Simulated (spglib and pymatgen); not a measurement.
Sm4CdPd: one structure

```
CELL_PARAMETERS angstrom
      0.00000     6.97472     6.97472
      6.97472     0.00000     6.97472
      6.97472     6.97472     0.00000
ATOMIC_POSITIONS crystal
  Sm 0.89773 0.30681 0.89773
  Sm 0.89773 0.89773 0.30681
  Sm 0.89773 0.89773 0.89773
  Sm 0.30681 0.89773 0.89773
  Sm 0.05878 0.44122 0.44122
  Sm 0.05878 0.05878 0.44122
  Sm 0.44122 0.05878 0.05878
  Sm 0.44122 0.44122 0.05878
  Sm 0.44122 0.05878 0.44122
  Sm 0.05878 0.44122 0.05878
  Sm 0.68498 0.31502 0.31502
  Sm 0.68498 0.68498 0.31502
  Sm 0.31502 0.68498 0.68498
  Sm 0.31502 0.31502 0.68498
  Sm 0.31502 0.68498 0.31502
  Sm 0.68498 0.31502 0.68498
  Cd 0.66944 0.99168 0.66944
  Cd 0.66944 0.66944 0.99168
  Cd 0.66944 0.66944 0.66944
  Cd 0.99168 0.66944 0.66944
  Pd 0.10600 0.68200 0.10600
  Pd 0.10600 0.10600 0.68200
  Pd 0.10600 0.10600 0.10600
  Pd 0.68200 0.10600 0.10600
```

**Question.** Give the reciprocal lattice vectors (with 2π) and the volume of the Brillouin zone.

**Answer.** rows in 1/Å:
```
-0.4504   0.4504   0.4504
 0.4504  -0.4504   0.4504
 0.4504   0.4504  -0.4504
```

Zone volume 0.3655 Å⁻³.

**Question.** Reduce the Γ-centred 4×4×4 Monkhorst–Pack mesh by symmetry and time reversal: how many points are left?

**Answer.** 8 of 64.

Structure: Materials Project mp-1208955, relaxed with DFT. Worked out with spglib and pymatgen to 0.01 Å.
